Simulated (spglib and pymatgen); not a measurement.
**SrInAu₅: one structure**

Consider the following.

```
CELL_PARAMETERS angstrom
     -3.63965     3.63965     2.74837
      3.63965    -3.63965     2.74837
      3.63965     3.63965    -2.74837
ATOMIC_POSITIONS crystal
  Sr 0.00000 0.00000 0.00000
  In 0.75000 0.25000 0.50000
  Au 0.30640 0.69360 0.00000
  Au 0.69360 0.69360 0.38720
  Au 0.69360 0.30640 0.00000
  Au 0.30640 0.30640 0.61280
  Au 0.25000 0.75000 0.50000
```

Determine the space group and list the independent atoms.

Tetragonal, point group -42m, Pearson symbol tI14; the primitive cell holds 7 atoms. Sites, in one of the equivalent choices of origin:

Space group I-4m2 (No. 119); a = b = 7.2793 Å, c = 5.4967 Å, α = β = γ = 90.00°

```json
[
 {"atom": "Sr", "site": "2a", "symmetry": "-4m2", "x": "0.0000", "y": "0.0000", "z": "0.0000"},
 {"atom": "In", "site": "2d", "symmetry": "-4m2", "x": "0.5000", "y": "0.0000", "z": "0.2500"},
 {"atom": "Au", "site": "8g", "symmetry": "..2", "x": "0.3064", "y": "0.3064", "z": "0.0000"},
 {"atom": "Au", "site": "2c", "symmetry": "-4m2", "x": "0.0000", "y": "0.5000", "z": "0.2500"}
]
```

The structure is the DFT-relaxed one (GGA, GGA+U or r2SCAN) of Materials Project entry mp-1218230. Worked out with spglib and pymatgen to 0.01 Å.
